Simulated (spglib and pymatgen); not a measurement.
## TaCo₂ in Fd-3m

Space group Fd-3m, origin choice 1 (No. 227); a = 6.6817 Å, b = 6.6817 Å, c = 6.6817 Å, α = 90.00°, β = 90.00°, γ = 90.00°

| atom | site | symmetry | x | y | z |
|---|---|---|---|---|---|
| Ta | 8b | -43m | 0.5000 | 0.5000 | 0.5000 |
| Co | 16c | .-3m | 0.1250 | 0.1250 | 0.1250 |

**Question.** Describe the stacking of atomic layers parallel to (111) and the surface mesh of an ideal cut.

**Answer.** Surface mesh 4.725 Å × 4.725 Å, angle 120.0°, area 19.33 Å². The stacking repeats (up to a lateral shift) every 3.858 Å. Layers (atoms within 0.1 Å grouped), per mesh:

```json
[
 {"layer": "1", "height (Å)": "0.00", "atoms": "Co3", "gap to next (Å)": "1.45"},
 {"layer": "2", "height (Å)": "1.45", "atoms": "Ta", "gap to next (Å)": "0.48"},
 {"layer": "3", "height (Å)": "1.93", "atoms": "Co", "gap to next (Å)": "0.48"},
 {"layer": "4", "height (Å)": "2.41", "atoms": "Ta", "gap to next (Å)": "1.45"}
]
```

Structure: Materials Project mp-1799, relaxed with DFT. Analysis: spglib and pymatgen, 0.01 Å.
